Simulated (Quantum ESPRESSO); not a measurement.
Quantum ESPRESSO run on SrF2 (Fm-3m, 3 atoms in the cell): self-consistent single point.

Computed with PBE, PSlibrary PAW (PBE) pseudopotentials (plane waves; Quantum ESPRESSO 7.5).

```
SrF2
1.0
    0.00000     2.93205     2.93205
    2.93205     0.00000     2.93205
    2.93205     2.93205     0.00000
Sr F
1 2
Direct
  0.00000   0.00000   0.00000
  0.75000   0.75000   0.75000
  0.25000   0.25000   0.25000
```

Reference input (self-consistent single point, DFT, PBE, plane waves, PSlibrary PAW (PBE) pseudopotentials): ecutwfc = 55 Ry; ecutrho = 385 Ry; occupations = smearing; smearing = gaussian; degauss = 0.0036749 Ry; potentials = {Sr: Sr.pbe-spn-kjpaw_psl.1.0.0.UPF, F: F.pbe-n-kjpaw_psl.1.0.0.UPF}; K_POINTS = automatic 8 8 8 1 1 1; conv_thr = 1e-10 Ry; mixing_beta = 0.4. This run's input differs from it in these lines:

```diff
@@ -12,4 +12,4 @@
   ntyp = 2
-  ecutwfc = 55
-  ecutrho = 385
+  ecutwfc = 72
+  ecutrho = 504
   occupations = 'smearing'
```

The program printed (abridged):

```
     Self-consistent Calculation

     iteration #  1     ecut=    72.00 Ry     beta= 0.40

     total energy              =    -379.43607413 Ry
     estimated scf accuracy    <       0.39747303 Ry

     iteration #  2     ecut=    72.00 Ry     beta= 0.40

     total energy              =    -379.53223807 Ry
     estimated scf accuracy    <       0.02503697 Ry

     iteration #  3     ecut=    72.00 Ry     beta= 0.40

     total energy              =    -379.53555712 Ry
     estimated scf accuracy    <       0.00725406 Ry

   [... 5 blocks of this kind left out ...]

     iteration #  9     ecut=    72.00 Ry     beta= 0.40

     total energy              =    -379.53612858 Ry
     estimated scf accuracy    <          1.8E-09 Ry

     iteration # 10     ecut=    72.00 Ry     beta= 0.40
     End of self-consistent calculation

     the Fermi energy is     4.7297 ev

!    total energy              =    -379.53612858 Ry
     estimated scf accuracy    <          1.0E-11 Ry
     smearing contrib. (-TS)   =      -0.00000000 Ry
     internal energy E=F+TS    =    -379.53612858 Ry

     convergence has been achieved in  10 iterations

     Forces acting on atoms (cartesian axes, Ry/au):

     atom    1 type  1   force =     0.00000000    0.00000000    0.00000000
   [... zero for the other atoms too ...]

     Total force =     0.000000     Total SCF correction =     0.000000

          total   stress  (Ry/bohr**3)                   (kbar)     P=       -2.81
  -0.00001912   0.00000000   0.00000000           -2.81        0.00        0.00
   0.00000000  -0.00001912   0.00000000            0.00       -2.81        0.00
   0.00000000   0.00000000  -0.00001912            0.00        0.00       -2.81

   JOB DONE.
```

The run converged in 10 iterations. Against the reference run the free energy goes down by 16.0 meV/atom, the pressure goes from -0.58 to -0.28 GPa and the gap on the mesh moves little (6.873 to 6.876 eV).

The starting cell comes from a database of computed structures (which also holds hypothetical and non-ambient phases and stackings), without a prior relaxation at this level. Its lattice was rescaled by a random factor within 2.5 % of one. The shifted mesh does not hold Γ, so a gap read on it misses any band edge there.

Cost on one core of a shared machine: roughly 80 s.
